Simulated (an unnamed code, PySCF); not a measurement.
Breaking a bond: CH₄O, SMILES OC. The C1–H6 bond (C1 also carries H, H, O; H6 carries nothing else) is stretched with both fragments frozen at the PBE0/def2-TZVP optimised geometry.

Computed with: RKS-PBE = restricted PBE/cc-pVDZ in the unnamed code; UKS-PBE = unrestricted PBE/cc-pVDZ (unnamed code); RKS-BHandHLYP = restricted BHandHLYP/cc-pVDZ (PySCF); MRCISD+Q = FIC MRCISD+Q on CASSCF(2,2)/cc-pVDZ, frozen core (unnamed code).

Energies relative to the lowest point of each curve near equilibrium, in kJ/mol; the last columns give the difference from MRCISD+Q:

| R / Å | RKS-PBE | UKS-PBE | RKS-BHandHLYP | MRCISD+Q | RKS-PBE − MRCISD+Q | UKS-PBE − MRCISD+Q | RKS-BHandHLYP − MRCISD+Q |
|---|---|---|---|---|---|---|---|
| 0.81 | 258.6 | 258.6 | 245.1 | 260.7 | -2.0 | -2.0 | -15.6 |
| 0.87 | 143.5 | 143.5 | 132.4 | 143.7 | -0.2 | -0.2 | -11.3 |
| 0.93 | 70.2 | 70.2 | 61.8 | 69.5 | 0.8 | 0.8 | -7.6 |
| 0.98 | 32.6 | 32.6 | 26.6 | 31.5 | 1.1 | 1.1 | -4.9 |
| 1.01 | 17.9 | 17.9 | 13.4 | 16.9 | 1.0 | 1.0 | -3.5 |
| 1.06 | 3.8 | 3.8 | 1.8 | 3.1 | 0.7 | 0.7 | -1.2 |
| 1.09 | 0.4 | 0.4 | 0.0 | 0.0 | 0.4 | 0.4 | 0.0 |
| 1.12 | 0.0 | 0.0 | 1.3 | 0.1 | -0.1 | -0.1 | 1.2 |
| 1.16 | 3.5 | 3.5 | 6.9 | 4.3 | -0.8 | -0.8 | 2.6 |
| 1.19 | 8.5 | 8.5 | 13.6 | 9.9 | -1.4 | -1.4 | 3.7 |
| 1.26 | 26.2 | 26.2 | 35.3 | 29.3 | -3.1 | -3.1 | 6.0 |
| 1.37 | 64.9 | 64.9 | 80.5 | 70.8 | -5.9 | -5.9 | 9.7 |
| 1.47 | 105.7 | 105.7 | 127.4 | 114.0 | -8.3 | -8.3 | 13.4 |
| 1.64 | 177.5 | 177.5 | 209.7 | 188.2 | -10.7 | -10.7 | 21.5 |
| 1.80 | 241.5 | 241.5 | 283.9 | 251.8 | -10.3 | -10.3 | 32.1 |
| 1.98 | 305.9 | 305.9 | 359.8 | 311.8 | -5.9 | -5.9 | 47.9 |
| 2.20 | 372.5 | 372.3 | 440.3 | 367.1 | 5.4 | 5.2 | 73.2 |
| 2.39 | 419.9 | 409.3 | 499.5 | 400.3 | 19.6 | 9.0 | 99.1 |
| 2.65 | 471.7 | 435.5 | 566.7 | 428.7 | 42.9 | 6.7 | 138.0 |
| 2.94 | 514.7 | 448.3 | 626.0 | 445.1 | 69.6 | 3.3 | 181.0 |
| 3.29 | 551.2 | 454.5 | 680.4 | 453.6 | 97.6 | 0.9 | 226.8 |
| 3.80 | 584.0 | 457.3 | 735.1 | 457.5 | 126.4 | -0.2 | 277.5 |

RKS-PBE is furthest from MRCISD+Q at 3.80 (126.4 kJ/mol, above); its mean absolute difference over the points is 18.8 kJ/mol.

UKS-PBE is furthest from MRCISD+Q at 1.64 (-10.7 kJ/mol, below); its mean absolute difference over the points is 3.5 kJ/mol.

RKS-BHandHLYP is furthest from MRCISD+Q at 3.80 (277.5 kJ/mol, above); its mean absolute difference over the points is 53.5 kJ/mol.

The restricted form behind RKS-PBE, RKS-BHandHLYP keeps the bonding electrons paired and can't separate into open-shell fragments. The unrestricted determinant behind UKS-PBE is spin-contaminated at 2.20 to 3.80 Å (<S²> up to 1.0, against 0.00 for a pure singlet). At the longest distance RKS-BHandHLYP leaves fractional charges on the fragments, a sign of delocalisation error or of the restricted form.
